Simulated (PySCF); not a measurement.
Gas-phase reaction: 2 AlCl + F2 + 2 HCl ⇌ 2 AlCl2 + 2 HF

Energies from PySCF, thermal terms from the rigid-rotor harmonic-oscillator model, ideal gas at 1 bar. The comparison is the NASA 1993 polynomial table, which mixes measured and estimated data. After a fit of one offset per element over all species, the range-separated, M06-2X, PBE0/def2-QZVP and CCSD(T)/def2-TZVPP enthalpies, where run, lie to one side of the table for AlCl (-22 kJ/mol), AlCl2 (+44 kJ/mol): a fault of the table's entry, another state or a shared error of the levels is possible; this was not checked at source. † marks an energy on the PBE0/def2-TZVP geometry and frequencies; other levels use their own. CCSD(T) freezes the core. 6-31G* has spherical d functions here. Open shells (unrestricted): AlCl2 (multiplicity 2); the rest are closed-shell singlets. B3LYP is the form with VWN-RPA correlation. For this reaction the table lies outside the span of B3LYP, CCSD(T), M06-2X, MP2, PBE0, r2SCAN, ωB97M-V, ωB97X-V in their largest bases here; which side is off was not settled. CCSD(T) isn't extrapolated to the basis-set limit; its ΔH°(298 K) is -651.1 kJ in def2-SVP and -689.0 kJ in def2-TZVPP. The harmonic model lacks anharmonicity and excited electronic states, which grow with temperature; levels with a mode under 35 cm⁻¹ are left out. The table's entry may be an old estimate for AlCl, AlCl2 (not checked at source).

ΔH° and ΔS° at 298 K: table -818 kJ, -106 J/K; B3LYP/6-31G* -587 kJ, -104 J/K; B3LYP/def2-TZVP† -668 kJ, -104 J/K; CCSD(T)/def2-SVP† -651 kJ, -104 J/K; CCSD(T)/def2-TZVPP† -689 kJ, -104 J/K; HF/def2-TZVP† -798 kJ, -104 J/K.

Q: With the heat capacities included, give log10 K at 600, 800, 1200, 1800, 2000 K for each.

A: 
```
T (K)  table  B3LYP/6-31G*  B3LYP/def2-TZVP†  CCSD(T)/def2-SVP†  CCSD(T)/def2-TZVPP†  HF/def2-TZVP†
-----  -----  ------------  ----------------  -----------------  -------------------  -------------
600     65.7          45.7              52.8               51.3                 54.6           64.1
800     47.9          33.0              38.3               37.1                 39.6           46.8
1200    30.2          20.3              23.8               23.0                 24.7           29.4
1800    18.3          11.8              14.1               13.6                 14.7           17.9
2000    15.9          10.1              12.2               11.7                 12.7           15.6
```
Ten kJ in ΔG° is worth 0.87 decades in K at 600 K and 0.26 at 2000 K. Holding ΔH° and ΔS° at their 298 K values would give 15.8 (table), 9.9 (B3LYP/6-31G*), 12.0 (B3LYP/def2-TZVP†) at 2000 K.
